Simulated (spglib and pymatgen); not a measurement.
**LiBiO3 in Pccn**

Space group Pccn (No. 56); a = 4.947 Å, b = 8.881 Å, c = 10.777 Å, α = β = γ = 90.00°

```tsv
atom	site	symmetry	x	y	z
Li	8e	1	0.5004	0.2126	0.0966
Bi	8e	1	0.0035	0.4140	0.3636
O	4c	..2	0.2500	0.2500	0.2778
O	4d	..2	0.2500	0.7500	0.0503
O	8e	1	0.1931	0.0951	0.0423
O	8e	1	0.7242	0.0841	0.1996
```

Question: Expand the sites to the full conventional cell.

Answer: 40 atoms, in fractional coordinates:

```csv
atom,x,y,z
Li,0.0004,0.7126,0.9034
Li,0.0004,0.7874,0.4034
Li,0.4996,0.7126,0.4034
Li,0.4996,0.7874,0.9034
Li,0.5004,0.2126,0.0966
Li,0.5004,0.2874,0.5966
Li,0.9996,0.2126,0.5966
Li,0.9996,0.2874,0.0966
Bi,0.0035,0.0860,0.8636
Bi,0.0035,0.4140,0.3636
Bi,0.4965,0.0860,0.3636
Bi,0.4965,0.4140,0.8636
Bi,0.5035,0.5860,0.1364
Bi,0.5035,0.9140,0.6364
Bi,0.9965,0.5860,0.6364
Bi,0.9965,0.9140,0.1364
O,0.2500,0.2500,0.2778
O,0.2500,0.2500,0.7778
O,0.7500,0.7500,0.2222
O,0.7500,0.7500,0.7222
O,0.2500,0.7500,0.0503
O,0.2500,0.7500,0.5503
O,0.7500,0.2500,0.4497
O,0.7500,0.2500,0.9497
O,0.1931,0.0951,0.0423
O,0.1931,0.4049,0.5423
O,0.3069,0.0951,0.5423
O,0.3069,0.4049,0.0423
O,0.6931,0.5951,0.9577
O,0.6931,0.9049,0.4577
O,0.8069,0.5951,0.4577
O,0.8069,0.9049,0.9577
O,0.2242,0.5841,0.8004
O,0.2242,0.9159,0.3004
O,0.2758,0.5841,0.3004
O,0.2758,0.9159,0.8004
O,0.7242,0.0841,0.1996
O,0.7242,0.4159,0.6996
O,0.7758,0.0841,0.6996
O,0.7758,0.4159,0.1996
```

The structure is the DFT-relaxed one (GGA, GGA+U or r2SCAN) of Materials Project entry mp-29077. By spglib and pymatgen, symprec 0.01 Å.
